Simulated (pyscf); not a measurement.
Optimised with ωB97X-D3(BJ)/def2-SVP in PySCF. MP2 and CC: frozen core, UHF for open shells. ΔMP2 is the change of the MP2 total energy from the triple- to the quadruple-zeta basis.

SMILES: [OH][InH][PH2]
```xyz
7

O      0.9915    -0.7298    -1.1817
In     0.0589    -0.2643     0.5263
P     -0.9833     1.9649     0.3802
H      1.3847    -1.6100    -1.1873
H      0.0528    -1.4399     1.7851
H      0.1138     2.4970    -0.3548
H     -0.4802     2.3762     1.6489
```

**Question.** What is the homolytic dissociation enthalpy (298 K, CCSD(T)/def2-TZVPP + ΔMP2(QZVPP)) of the In–P bond of HO–InH–PH₂ (SMILES [OH][InH][PH2]), to [HO–InH]• + PH₂•?

**Answer.** In–P to [HO–InH]• + PH₂•: 2.51 eV. The radicals are drawn with the spin at the cut bond; how far it spreads was not checked. Other isomers of [HO–InH]• were not searched in full and may lie lower. The CCSD(T) − MP2 part came from the unnamed code, without density fitting, on the same reference. The frozen core leaves the outer d or s,p core shells of the metals and heavy elements correlated in the MP2 and CC values, and def2-TZVPP describes them poorly, which can shift differences by a few kcal/mol. Elements past Kr carry the def2 core potentials, without spin-orbit coupling.
